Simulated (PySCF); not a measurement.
Gas-phase reaction: 3 SiCl₃F = SiF₃ + Cl + 2 SiCl₄

Energies from PySCF, thermal terms from the rigid-rotor harmonic-oscillator model, ideal gas at 1 bar. † marks an energy on the PBE0/def2-TZVP geometry and frequencies; other levels use their own. MP2 and CCSD(T) freeze the core. 6-31G* has spherical d functions here. Open shells (unrestricted): SiF₃ (multiplicity 2), Cl (multiplicity 2, electronic degeneracy 6); the rest are closed-shell singlets. Spin-orbit splitting is ignored; it lowers the true energy and changes the entropy of Cl. B3LYP is the form with VWN-RPA correlation. MP2 isn't extrapolated to the basis-set limit; its ΔH°(298 K) is 465.8 kJ in def2-SVP and 491.2 kJ in def2-TZVPP. CCSD(T) isn't extrapolated to the basis-set limit; its ΔH°(298 K) is 455.9 kJ in def2-SVP and 479.3 kJ in def2-TZVPP. The harmonic model lacks anharmonicity and excited electronic states, which grow with temperature; levels with a mode under 35 cm⁻¹ are left out.

```csv
level,"ΔE electronic, kJ","ΔH°(298 K), kJ","ΔS°(298 K), J/K","ΔG°(2500 K), kJ"
B3LYP/6-31G*,478,474,120,178
B3LYP/def2-TZVP†,467,464,120,168
BLYP/def2-TZVP†,455,452,120,156
CCSD(T)/def2-SVP†,460,456,120,161
MP2/def2-SVP†,470,466,120,171
MP2/def2-TZVPP†,495,491,120,196
PBE/def2-SVP,483,479,120,186
PBE0/def2-SVP†,481,477,120,182
PBE0/def2-TZVP,482,478,120,183
r2SCAN/def2-TZVP†,488,484,120,188
LDA/def2-TZVP†,547,543,120,248
```
ΔH° is lowest at BLYP/def2-TZVP† and highest at LDA/def2-TZVP†. No reference value is set beside these.
